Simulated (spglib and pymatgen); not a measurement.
Simulated powder pattern, Co Kα, λ = 1.79026 Å (kinematic, ideal powder, no thermal factors, no anomalous dispersion; the 14 strongest lines at most, above 1 %, up to 2θ = 90°):

```csv
2θ (°),I/Imax (%)
26.79,14
32.22,37
37.80,100
42.03,40
42.38,12
50.04,18
51.28,16
54.72,16
60.77,13
68.38,19
74.46,11
77.30,12
85.72,10
87.64,9.9
```

### Question
Pick the candidate that matches the pattern.
(A) Ho2SiGe, Amm2 (No. 38), a = 3.8637 Å, b = 4.2451 Å, c = 10.5422 Å, α = β = γ = 90.00°
(B) Pr(SiRu)2, I4/mmm (No. 139), a = b = 4.2115 Å, c = 9.8657 Å, α = β = γ = 90.00°
(C) PrSiGe, Imma (No. 74), a = 4.1376 Å, b = 4.2331 Å, c = 15.4548 Å, α = β = γ = 90.00°
(D) Pr(SiPd)2, I4/mmm (No. 139), a = b = 4.2417 Å, c = 9.9491 Å, α = β = γ = 90.00°

### Answer
C, PrSiGe, Imma (No. 74), a = 4.1376 Å, b = 4.2331 Å, c = 15.4548 Å, α = β = γ = 90.00°

Other candidates: Ho2SiGe, DFT-relaxed, Materials Project mp-1223968; Pr(SiPd)2, DFT-relaxed, Materials Project mp-3278; Pr(SiRu)2, DFT-relaxed, Materials Project mp-4904.

Coordinates from mp-1077510 of the Materials Project (computed, not measured). By spglib and pymatgen, symprec 0.01 Å.
